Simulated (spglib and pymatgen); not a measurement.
# Rb$_{2}$V(OF$_{2}$)$_{2}$ in Cmcm

Space group Cmcm (No. 63); a = 8.538 Å, b = 8.769 Å, c = 9.296 Å, α = 90.00°, β = 90.00°, γ = 90.00°

```tsv
atom	site	symmetry	x	y	z
Rb	8e	2..	0.2478	0.0000	0.0000
V	4c	m2m	0.0000	0.2536	0.2500
O	4c	m2m	0.0000	0.0625	0.2500
O	4c	m2m	0.0000	0.4796	0.2500
F	8f	m..	0.0000	0.2627	0.0456
F	8g	..m	0.2155	0.2898	0.2500
```

Q: Expand the sites to the full conventional cell.

A: 36 atoms, in fractional coordinates:

```tsv
atom	x	y	z
Rb	0.2478	0.0000	0.0000
Rb	0.2478	0.0000	0.5000
Rb	0.2522	0.5000	0.0000
Rb	0.2522	0.5000	0.5000
Rb	0.7478	0.5000	0.0000
Rb	0.7478	0.5000	0.5000
Rb	0.7522	0.0000	0.0000
Rb	0.7522	0.0000	0.5000
V	0.0000	0.2536	0.2500
V	0.0000	0.7464	0.7500
V	0.5000	0.2464	0.7500
V	0.5000	0.7536	0.2500
O	0.0000	0.0625	0.2500
O	0.0000	0.9375	0.7500
O	0.5000	0.4375	0.7500
O	0.5000	0.5625	0.2500
O	0.0000	0.4796	0.2500
O	0.0000	0.5204	0.7500
O	0.5000	0.0204	0.7500
O	0.5000	0.9796	0.2500
F	0.0000	0.2627	0.0456
F	0.0000	0.2627	0.4544
F	0.0000	0.7373	0.5456
F	0.0000	0.7373	0.9544
F	0.5000	0.2373	0.5456
F	0.5000	0.2373	0.9544
F	0.5000	0.7627	0.0456
F	0.5000	0.7627	0.4544
F	0.2155	0.2898	0.2500
F	0.2155	0.7102	0.7500
F	0.2845	0.2102	0.7500
F	0.2845	0.7898	0.2500
F	0.7155	0.2102	0.7500
F	0.7155	0.7898	0.2500
F	0.7845	0.2898	0.2500
F	0.7845	0.7102	0.7500
```

Coordinates from mp-1188203 of the Materials Project (computed, not measured). By spglib and pymatgen, symprec 0.01 Å.
